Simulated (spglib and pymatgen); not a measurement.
```yaml
crystal:
  lattice:
    - [0.00000, 4.99158, 8.55232]
    - [2.78921, 0.00000, 8.55232]
    - [2.78921, 4.99158, 0.00000]
  atoms:
    - { symbol: Sr, position: [0.68314, 0.68314, 0.31686] }
    - { symbol: Sr, position: [0.31686, 0.31686, 0.68314] }
    - { symbol: Sr, position: [0.50000, 0.50000, 0.50000] }
    - { symbol: B, position: [0.00399, 0.33417, 0.66583] }
    - { symbol: B, position: [0.99601, 0.66583, 0.33417] }
    - { symbol: B, position: [0.33417, 0.00399, 0.99601] }
    - { symbol: B, position: [0.66583, 0.99601, 0.00399] }
    - { symbol: B, position: [0.83574, 0.16426, 0.83574] }
    - { symbol: B, position: [0.16426, 0.83574, 0.16426] }
    - { symbol: Rh, position: [0.58426, 0.58426, 0.91574] }
    - { symbol: Rh, position: [0.41574, 0.41574, 0.08426] }
    - { symbol: Rh, position: [0.91574, 0.91574, 0.58426] }
    - { symbol: Rh, position: [0.08426, 0.08426, 0.41574] }
    - { symbol: Rh, position: [0.08670, 0.08670, 0.91330] }
    - { symbol: Rh, position: [0.91330, 0.91330, 0.08670] }
    - { symbol: Rh, position: [0.25000, 0.25000, 0.25000] }
    - { symbol: Rh, position: [0.75000, 0.75000, 0.75000] }
```

Q: Compute the reciprocal basis b1, b2, b3 (a_i·b_j = 2π δ_ij).

A: rows in 1/Å:
```
-1.1263   0.6294   0.3673
 1.1263  -0.6294   0.3673
 1.1263   0.6294  -0.3673
```

Zone volume 1.042 Å⁻³.

Q: Reduce the Γ-centred 10×10×10 Monkhorst–Pack mesh by symmetry and time reversal: how many points are left?

A: 171 of 1000.

Coordinates from mp-568771 of the Materials Project (computed, not measured). Analysis: spglib and pymatgen, 0.01 Å.
